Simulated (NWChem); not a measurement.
Isomers of C3H6OSi, each optimised at PBE0/def2-SVP with NWChem, gas phase unless a solvent is named. Flexible species stand in one conformer each, which need not be the lowest.  Relative energies count from the lowest isomer at each level and are electronic, without zero-point energy, on those geometries.

A: [SiH3][C@@H]1C=CO1
B: C1=C[SiH2]OC1
C: C=C1C[SiH2]O1
D: C#CCO[SiH3]

Question: Which isomer is lowest, and do the levels agree? Levels: PBE0/def2-SVP; PBE/def2-TZVP; B3LYP/def2-TZVP; Hartree-Fock/def2-TZVP; PW6B95/def2-TZVP; BLYP/def2-TZVP.

Answer: All put B lowest.
```json
[
 {"quantity": "relative energy, PBE0/def2-SVP (kcal/mol)", "A": "56.6", "B": "0.0", "C": "12.1", "D": "48.4"},
 {"quantity": "relative energy, PBE/def2-TZVP (kcal/mol)", "A": "57.0", "B": "0.0", "C": "10.1", "D": "44.5"},
 {"quantity": "relative energy, B3LYP/def2-TZVP (kcal/mol)", "A": "61.9", "B": "0.0", "C": "12.1", "D": "39.9"},
 {"quantity": "relative energy, Hartree-Fock/def2-TZVP (kcal/mol)", "A": "69.3", "B": "0.0", "C": "16.4", "D": "38.9"},
 {"quantity": "relative energy, PW6B95/def2-TZVP (kcal/mol)", "A": "61.1", "B": "0.0", "C": "12.0", "D": "44.1"},
 {"quantity": "relative energy, BLYP/def2-TZVP (kcal/mol)", "A": "58.7", "B": "0.0", "C": "10.6", "D": "36.7"}
]
```
